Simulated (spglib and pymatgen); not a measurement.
Li$_{3}$Zn$_{2}$SbO$_{6}$: one structure

Li$_{3}$Zn$_{2}$SbO$_{6}$: monoclinic, a = 5.3198 Å, b = 9.1707 Å, c = 5.2708 Å, α = 90.00°, β = 110.29°, γ = 90.00°.

### Question
Give the spacings of the planes (-1 3 3) and (032) and the angle between them.

### Answer
d(-1 3 3) = 1.523 Å, d(032) = 1.922 Å, angle between normals 18.3°; both lie in the zone [-3 2 -3].

### Question
Give the spacings of the planes (-1 -2 3) and (-1 2 2) and the angle between them.

### Answer
d(-1 -2 3) = 1.640 Å, d(-1 2 2) = 2.264 Å, angle between normals 51.5°; both lie in the zone [-10 -1 -4].

### Question
Compute d for (113) and (1 -2 2) and their interplanar angle.

### Answer
d(113) = 1.408 Å, d(1 -2 2) = 1.803 Å, angle between normals 32.5°; both lie in the zone [8 1 -3].

Coordinates from mp-557328 of the Materials Project (computed, not measured). (spglib and pymatgen; tolerance 0.01 Å.)
